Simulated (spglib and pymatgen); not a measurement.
MnO2 in P-3m1

```cif
data_MnO2
_chemical_formula_sum 'Mn1 O2'
_space_group_name_H-M_alt 'P-3m1'
_space_group_IT_number 164
_space_group_name_Hall '-P 3 2"'
_cell_length_a 2.85658
_cell_length_b 2.85658
_cell_length_c 4.60137
_cell_angle_alpha 90.000
_cell_angle_beta 90.000
_cell_angle_gamma 120.000
loop_
_atom_site_label
_atom_site_type_symbol
_atom_site_symmetry_multiplicity
_atom_site_Wyckoff_symbol
_atom_site_fract_x
_atom_site_fract_y
_atom_site_fract_z
_atom_site_occupancy
Mn1 Mn 1 b 0.00000 0.00000 0.50000 1
O1 O 2 d 0.66667 0.33333 0.29371 1
```

### Question
What layers does a cut along (001) meet, and what is the surface unit cell?

### Answer
Surface mesh 2.857 Å × 2.857 Å, angle 120.0°, area 7.07 Å². The stacking repeats (up to a lateral shift) every 4.601 Å. Layers (atoms within 0.1 Å grouped), per mesh:

```json
[
 {"layer": "1", "height (Å)": "0.00", "atoms": "O", "formal charge": "-2", "gap to next (Å)": "0.95"},
 {"layer": "2", "height (Å)": "0.95", "atoms": "Mn", "formal charge": "+4", "gap to next (Å)": "0.95"},
 {"layer": "3", "height (Å)": "1.90", "atoms": "O", "formal charge": "-2", "gap to next (Å)": "2.70"}
]
```

With formal charges Mn +4, O -2: the layers are charged, but a repeat unit that starts at layer 1 has no dipole, Tasker type II (non-polar for that cut).

Structure: Materials Project mp-25223, relaxed with DFT. Worked out with spglib and pymatgen to 0.01 Å.
